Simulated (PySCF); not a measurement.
Gas-phase reaction: 2 SiH2ClNH2 + Cl2 = N2H2 + 2 SiCl2 + 3 H2

Method: PySCF energies plus ideal-gas RRHO corrections (1 bar). † marks an energy on the PBE0/def2-TZVP geometry and frequencies; other levels use their own. CCSD(T) freezes the core. 6-31G* has spherical d functions here. All species are closed-shell singlets. B3LYP is the form with VWN-RPA correlation. SiH2ClNH2: computed as isolated molecules; such fragments, hydroxides, amides, oligomers or adducts are transient or little studied in the gas. CCSD(T) isn't extrapolated to the basis-set limit; its ΔH°(298 K) is 297.9 kJ in def2-SVP and 343.5 kJ in def2-TZVPP. The harmonic model lacks anharmonicity and excited electronic states, which grow with temperature; levels with a mode under 35 cm⁻¹ are left out. Internal rotation in SiH2ClNH2 is treated as a harmonic vibration of one conformer, which makes the entropy rough.

ΔH° and ΔS° at 298 K: B3LYP/6-31G* 282 kJ, 365 J/K; BLYP/def2-TZVP† 260 kJ, 362 J/K; CCSD(T)/def2-SVP† 298 kJ, 362 J/K.

Problem. With the heat capacities included, give log10 K (1 bar) at 500, 800, 1000, 1400, 1600 K from B3LYP/6-31G*, BLYP/def2-TZVP†, CCSD(T)/def2-SVP†.

Solution. 
| T (K) | B3LYP/6-31G* | BLYP/def2-TZVP† | CCSD(T)/def2-SVP† |
|---|---|---|---|
| 500 | -10.2 | -8.1 | -12.0 |
| 800 | 1.0 | 2.3 | -0.2 |
| 1000 | 4.7 | 5.7 | 3.7 |
| 1400 | 8.8 | 9.5 | 8.0 |
| 1600 | 10.1 | 10.6 | 9.4 |
